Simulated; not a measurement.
Output of an unnamed-code run (abridged):

```
WARN the atoms were moved onto the symmetric positions of the space group found under crystal.symmetry.tolerance 1.0e-5 (fractional …
WARN basis.ecutwfc = 420 eV, the default
WARN dft: RAYON_NUM_THREADS=1 ignored (pool sized by the plan → 1); use --threads N
scf.n_bands auto-derived: 68 (N_el = 93.0; filled up to band 47; 67 by the electrons, moments and atoms)
Pseudopotentials: kind: paw
Pseudopotential: Cr, paw, valence charge 14
Pseudopotential: B, paw, valence charge 3
Crystal: 9 atoms, lattice volume = 83.710 Å³
Basis set: ecut = 420 eV, 1637 PW (Γ), exchange–correlation on 80×80×48 points (8 copies of the dense FFT grid, shifted against one another)
Bands: 68, of which v1, the nominal top of the filled ones, is band 47 counted from 1 (46 counted from 0)
Symmetry: 12 space group operations
Space group: P-62m (ITA 189), of the structure as read, at distance tolerance 4.4e-5 Å
Magnetic group: BNS 189.221 (UNI 1451), of the structure as read, at distance tolerance 4.4e-5 Å
k-points: 35 of 324 (time reversal used)
Initial density: superposition of atomic densities (chi_scale 0.1, normalization cell)
Starting moments: Σ|m| = 18 μB on 6 of 9 sites
Initial wavefunctions: pseudopotential atomic-orbital guess
Eigensolver: davidson
Functional: x = pbe(κ = 0.804, μ = 0.2195149727645171), c = pbe(β = 0.06672455060314922)
SCF iter   1: F=—  HF=-20762.940603 eV  |F-HF|=—  |Δ(HF+E_count)|=         —  Δρ=3.17e-1 (↑3.17e-1 ↓1.09e-1)  dr2=7.08e1  dr2_m=2.80e1  M=2.285 μB ∫|m|=2.585 μB  β_m=0.30  ethr=3.10e-3  ⟨swp⟩=5.9  Hψ=16101  notcnv=0
Mixer restart at iter 1: flushing history
all-band conjugate gradients solve this SCF's bands
preconditioner: auto → Kerker (q_TF=auto, 2.777 Å⁻¹)
spin=Collinear: Kerker preconditioning applied to the charge; magnetization (m = ρ↑ − ρ↓) channel mixes plain (no charge-response kernel on spin).
SCF iter   2: F=—  HF=-20742.983067 eV  |F-HF|=—  |Δ(HF+E_count)|=    2.00e1  Δρ=1.92e-1 (↑1.92e-1 ↓9.11e-2)  dr2=1.99e1  dr2_m=1.35e1  M=2.286 μB ∫|m|=2.536 μB  β_m=0.51  ethr=3.10e-3  ⟨swp⟩=3.0  Hψ=10807  notcnv=0  defer=132
   [... lines left out ...]
SCF iter  12: F=—  HF=-20735.320408 eV  |F-HF|=—  |Δ(HF+E_count)|=   5.72e-7  Δρ=1.99e-5 (↑8.49e-6 ↓1.99e-5)  dr2=7.35e-7  dr2_m=2.67e-8  M=-0.000 μB ∫|m|=0.001 μB  β_m=0.97  ethr=5.90e-9  ⟨swp⟩=2.0  Hψ=6189  notcnv=0  defer=138
SCF iter  13: F=—  HF=-20735.320408 eV  |F-HF|=—  |Δ(HF+E_count)|=   3.91e-9  Δρ=8.59e-6 (↑3.37e-6 ↓8.59e-6)  dr2=1.25e-7  dr2_m=5.80e-9  M=-0.000 μB ∫|m|=0.000 μB  β_m=0.90  ethr=7.91e-10  ⟨swp⟩=1.4  Hψ=4930  notcnv=0  defer=138
SCF iter  14: F=—  HF=-20735.320408 eV  |F-HF|=—  |Δ(HF+E_count)|=   1.05e-8  Δρ=1.78e-6 (↑3.34e-7 ↓1.78e-6)  dr2=2.47e-9  dr2_m=6.54e-10  M=0.000 μB ∫|m|=0.000 μB  β_m=0.95  ethr=1.35e-10  ⟨swp⟩=2.0  Hψ=5608  notcnv=0  defer=138
SCF iter  15: F=-20735.320408 eV  HF=-20735.320408 eV  |F-HF|=2.18e-11  |Δ(HF+E_count)|=  4.37e-10  Δρ=1.17e-7 (↑4.83e-8 ↓1.17e-7)  dr2=1.45e-11  dr2_m=2.01e-12  M=-0.000 μB ∫|m|=0.000 μB  ethr=2.65e-12  ⟨swp⟩=8.2  Hψ=15178  notcnv=0
SCF 1 converged in 15 iterations: F = -20735.320408 eV  dr2 = 1.45e-11
WARN: the starting moments were not kept: the SCF closed with an absolute magnetisation of 8.1e-6 μB, where they sum to 18 μB in size (6 sites) …
SCF converged after 15 iterations
Magnetization: -0.0000 μB (46.5000 up, 46.5000 down)
Absolute magnetization: 0.0000 μB (∫|ρ↑−ρ↓|, with the PAW one-centre terms)
Spin contamination: 0.0000 ħ² per cell (⟨S²⟩ above its minimum at these occupations)
Per-site moments (μB) at R_I (Å): [(5.090039600357831e-7, 0.8556606668466876), (5.090039599818199e-7, 0.8556606668466876), (5.090039601062482e-7, 0.8556606668466876), (-1.6467897046764259e-6, 0.9304089544950245), (-1.6467897044914159e-6, [...]
Free energy (F): -20735.320408 eV
Harris-Foulkes:  -20735.320408 eV  (|F-HF|=2.18e-11)
Internal energy: -20734.841192 eV  (E = F + TS)
E sigma→0 (E₀):  -20735.080800 eV
Entropy (-TS):   -0.479216 eV (-53.246 meV/atom)
Fermi energy:    18.830009 eV
--- Per-component energies (eV) ---
  E_band       = -811.690706
  E_kinetic    = 2219.868564
  E_local      = -7609.790943  (includes V_loc(G=0)·N_el)
  E_nonlocal   = 508.496539
  E_hartree    = 3355.689052
  E_xc         = -943.038572
  E_vxc        = -1195.245503  (∫ρ·V_xc dr)
  E_paw        = -7406.907402  (= ΣΔE_a)
  E_vpaw       = -1446.399868  (= ΣTr[D̂ρ^β])
  E_aug_tail   = 0.002053  (compensation charges beyond the density's cutoff)
  E_ewald      = -10859.160484
  E_smearing   = -0.479216  (= −TS)
  E_closure    = 0.000000  (closes the sum)
  Σ components = -20735.320408   (vs F -20735.320408, Δ=0.00e0)
   [... lines left out ...]
  max |Σ_I F_I| component: 2.29e-16 eV/Å
--- Stress (GPa, compression-positive) ---
       24.302736       0.000000       0.000000
        0.000000      24.302736       0.000000
        0.000000       0.000000     -12.550851
  P = ⅓ Tr σ = 12.0182 GPa (120.182 kbar)
  The stress holds the Pulay correction. Without it, at fixed plane waves, as pw.x and ABINIT print it: P = 11.8602 GPa
--- Band table (eV; the first three rows and the last of 70) ---
  k-point 0 ↑: bands = ["-53.0221", "-52.9576", "-52.9576", "-52.6673", "-52.6296", "-52.6296", "-24.5877", "-24.5656", "-24.4695", "-24.4695", "-24.4611", "-24.3803", "-24.3803", "-24.2393", "-24.2393", "-24.1092", "-24.1092", "-24.0742", [...]
  k-point 1 ↑: bands = ["-53.0172", "-52.9570", "-52.9570", "-52.6716", "-52.6293", "-52.6293", "-24.6044", "-24.5262", "-24.4945", "-24.4945", "-24.4511", "-24.4131", "-24.4131", "-24.2369", "-24.2369", "-24.0934", "-24.0934", "-24.0787", [...]
  k-point 2 ↑: bands = ["-53.0042", "-52.9555", "-52.9555", "-52.6828", "-52.6285", "-52.6285", "-24.6059", "-24.5478", "-24.5478", "-24.4844", "-24.4844", "-24.4591", "-24.4243", "-24.2233", "-24.2233", "-24.1313", "-24.0565", "-24.0565", [...]
  k-point 34 ↓: bands = ["-52.9644", "-52.9644", "-52.9533", "-52.7068", "-52.6273", "-52.6273", "-24.6463", "-24.5920", "-24.5920", "-24.5789", "-24.4815", "-24.4815", "-24.2720", "-24.2720", "-24.2049", "-24.1425", "-24.0964", "-24.0964", [...]
```

The structure:

```
CELL_PARAMETERS angstrom
      5.48792     0.00000     0.00000
     -2.74396     4.75268     0.00000
      0.00000     0.00000     3.20946
ATOMIC_POSITIONS crystal
  Cr 0.25600 0.00000 0.00000
  Cr 0.00000 0.25600 0.00000
  Cr 0.74400 0.74400 0.00000
  Cr 0.58900 0.00000 0.50000
  Cr 0.00000 0.58900 0.50000
  Cr 0.41100 0.41100 0.50000
  B  0.00000 0.00000 0.50000
  B  0.33333 0.66667 0.00000
  B  0.66667 0.33333 0.00000
```
Moments meant for the start (each program seeds them in its own way; μB, in the order of the atoms Cr Cr Cr Cr Cr Cr B B B): 3.0 3.0 3.0 3.0 3.0 3.0 0.0 0.0 0.0.

Task: Write an input that gives this output.

Result: Other spellings and defaults could give the same log, and not every line can be read from it. The input that was run (DFT, PBE, plane waves, default PAW files):

Input for a build of the unnamed code from before 0.2:
```yaml
crystal:
  lattice:
    - [5.48792400, 0.00000000, 0.00000000]
    - [-2.74396200, 4.75268200, 0.00000000]
    - [0.00000000, 0.00000000, 3.20946000]
  atoms:
    - { symbol: Cr, position: [0.25600000, 0.00000000, 0.00000000], spin: 3.0 }
    - { symbol: Cr, position: [0.00000000, 0.25600000, 0.00000000], spin: 3.0 }
    - { symbol: Cr, position: [0.74400000, 0.74400000, 0.00000000], spin: 3.0 }
    - { symbol: Cr, position: [0.58900000, 0.00000000, 0.50000000], spin: 3.0 }
    - { symbol: Cr, position: [0.00000000, 0.58900000, 0.50000000], spin: 3.0 }
    - { symbol: Cr, position: [0.41100000, 0.41100000, 0.50000000], spin: 3.0 }
    - { symbol: B, position: [0.00000000, 0.00000000, 0.50000000] }
    - { symbol: B, position: [0.33333300, 0.66666700, 0.00000000] }
    - { symbol: B, position: [0.66666700, 0.33333300, 0.00000000] }
kpoints:
  mp_grid: { grid: [6, 6, 9] }
hamiltonian:
  xc: pbe
  pseudopotentials: { kind: paw }
magnetization:
  spin_polarized: true
scf:
  occupations: { method: fermi_dirac, width: 0.136 eV }
output:
  forces: true
  eigenvalues: true
  stress: true
```

The starting cell was generated: these elements placed on a structure prototype, without a prior relaxation; it need not be a known phase or ordering of this composition. Its lattice was rescaled by a random factor within 2.5 % of one. The starting moments vanished: the run ended non-magnetic, which need not be the lowest state. The program warned that a starting moment was not kept. With a pressure of about 12 GPa the cell is away from its equilibrium volume at this level. The unnamed code's pressure includes its estimate of the finite-basis (Pulay) stress.

The unnamed code is an electronic-structure program.
